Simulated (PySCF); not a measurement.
Gas-phase reaction: GaCl3 + 2 HCl ⇌ GaH2Cl + 2 Cl2

Energies from PySCF, thermal terms from the rigid-rotor harmonic-oscillator model, ideal gas at 1 bar. † marks an energy on the PBE0/def2-TZVP geometry and frequencies; other levels use their own. CCSD(T) freezes the core. All species are closed-shell singlets. Ga: all electrons, no relativistic terms. GaH2Cl: computed as isolated molecules; such fragments, hydroxides, amides, oligomers or adducts are transient or little studied in the gas. CCSD(T) isn't extrapolated to the basis-set limit.

```csv
level,"ΔH°(298 K), kJ"
CCSD(T)/def2-SVP†,616
HF/def2-TZVP†,598
PBE/def2-SVP,…
PBE0/def2-SVP†,…
PBE0/def2-TZVP,548
r2SCAN/def2-TZVP†,…
ωB97X-V/def2-TZVP†,556
```

Task: Some entries are withheld; supply them.

Result: 
- PBE/def2-SVP, ΔH°(298 K), kJ: 551
- PBE0/def2-SVP†, ΔH°(298 K), kJ: 589
- r2SCAN/def2-TZVP†, ΔH°(298 K), kJ: 562
